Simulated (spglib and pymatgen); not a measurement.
Film: Cs2NbF6, P-3m1 (No. 164), a = b = 6.4093 Å, c = 4.8683 Å, α = β = 90.00°, γ = 120.00°.

Substrate: Pt, Fm-3m (No. 225), a = b = c = 3.9432 Å, α = β = γ = 90.00°; face (001).

Question: Find a small coincidence cell for low-index faces of Cs2NbF6 on Pt (001), and its misfit.

Answer: This is not unique; one that fits is lattice matching after Zur and McGill, cells up to 250 Å², about 3 % in length and 1 % in angle, strain as put on the film; geometry alone, chemistry at the interface ignored.

| film face | film meshes | substrate meshes | area (Å²) | side 1 (Å) | side 2 (Å) | angle (°) | strain 1 (%) | strain 2 (%) |
|---|---|---|---|---|---|---|---|---|
| (001) | 6 | 28 | 217.7 | 11.15 | 19.52 | 90.0 | +0.5 | +1.5 |
| (100) | 4 | 16 | 124.4 | 7.89 | 16.26 | 76.0 | -2.0 | +1.9 |
| (110) | 3 | 21 | 163.3 | 11.83 | 15.02 | 66.8 | -2.4 | +2.8 |
| (012) | 1 | 10 | 77.7 | 6.23 | 12.47 | 90.0 | -2.7 | +2.9 |

Pt: Structure: Materials Project mp-126, relaxed with DFT.

Coordinates from mp-8995 of the Materials Project (computed, not measured). By spglib and pymatgen, symprec 0.01 Å.
